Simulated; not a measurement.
DFT, PBE, plane waves, the program's default PAW files: LaS2, long cell, atoms displaced (from the phase in space group 129, mp-1018751) (S20La10), 30 atoms. Basis and mesh were picked for this test and aren't claimed converged.

```
Item                                                       Value
------------------------------  --------------------------------
cell                            4.05, 4.05, 41.59 Å; 90, 90, 90°
distance to the nearest atom                      2.81 to 2.94 Å
task                                                single point
k mesh                                                     4×4×1
hamiltonian.xc                                               pbe
kind of files                                                paw
scf.occupations.method                               fermi_dirac
scf.occupations.width                                    0.05 eV
scf.initial_density.chi_scale                                0.1
output.forces                                               true
binding of workers (--pin)                                   off
k-point pools (--kpoint-pools)                                 1
memory maximum (--max-ram)                                  8GiB
accuracy                                        medium (default)
basis.precision                                   auto (default)
basis.xc_grid                                        2 (default)
scf.eigensolver.kind                              auto (default)
scf.convergence.dr2_threshold              6.80921e-07 (default)
scf.lower_state_search                           light (default)
k-points after symmetry                                       10
bands at the start                                           145
electrons                                                    230
plane waves at Γ                                           13387
cutoff (eV)                                                  420
FFT grid                                               30×30×288
symmetry operations                                            1
```

One run each.

All on 4 threads. Base settings, kept where nothing else is said: scf.mixing.algorithm = auto (default), scf.mixing.preconditioner = auto (default) (scf.mixing.beta not set). The settings tried:
- scf.mixing.preconditioner = none
- scf.mixing.preconditioner = local_kerker
- the base settings
- scf.mixing.algorithm = anderson
- scf.mixing.preconditioner = kerker_dos
- scf.mixing.algorithm = msr1
- scf.mixing.algorithm = broyden, scf.mixing.beta = 0.1
- scf.mixing.algorithm = broyden
- scf.mixing.preconditioner = kerker
- scf.mixing.preconditioner = resta
- scf.mixing.algorithm = broyden, scf.mixing.beta = 0.7
- scf.mixing.algorithm = broyden, scf.mixing.beta = 1
- scf.mixing.preconditioner = ldos
- scf.mixing.algorithm = broyden, scf.mixing.preconditioner = none
- scf.mixing.algorithm = broyden, scf.mixing.beta = 0.3
- scf.mixing.algorithm = broyden, scf.mixing.preconditioner = kerker

**Question.** Predict which of these converge in the fewest SCF iterations (all cycles of the run, searches included).

**Answer.** Fewest SCF iterations (all cycles of the run, searches included), with those close behind: the base settings (13); scf.mixing.algorithm = msr1 (14); scf.mixing.algorithm = broyden, scf.mixing.beta = 0.7 (14); scf.mixing.algorithm = anderson (15); scf.mixing.algorithm = broyden (16). Most among those that reach the base run's result: scf.mixing.algorithm = broyden, scf.mixing.preconditioner = none (32); scf.mixing.preconditioner = resta (31); scf.mixing.preconditioner = none (31). All converged.

```tsv
setting	SCF iterations (all cycles of the run, searches included)	applications of H to a band	end
the base settings	13	45945	converged
scf.mixing.algorithm = msr1	14	67388	converged
scf.mixing.algorithm = broyden, scf.mixing.beta = 0.7	14	69672	converged
scf.mixing.algorithm = anderson	15	67080	converged
scf.mixing.algorithm = broyden	16	67908	converged
scf.mixing.preconditioner = kerker_dos	17	71652	converged
scf.mixing.preconditioner = ldos	17	103805	converged
scf.mixing.algorithm = broyden, scf.mixing.beta = 0.3	17	63145	converged
scf.mixing.preconditioner = kerker	18	67709	converged
scf.mixing.algorithm = broyden, scf.mixing.beta = 1	18	101233	converged
scf.mixing.algorithm = broyden, scf.mixing.preconditioner = kerker	21	76046	converged
scf.mixing.preconditioner = local_kerker	22	136097	converged
scf.mixing.algorithm = broyden, scf.mixing.beta = 0.1	24	82184	converged
scf.mixing.preconditioner = none	31	234346	converged
scf.mixing.preconditioner = resta	31	234346	converged
scf.mixing.algorithm = broyden, scf.mixing.preconditioner = none	32	302528	converged
```

8 planned settings were not run, for want of time.

Keys are those of the program.
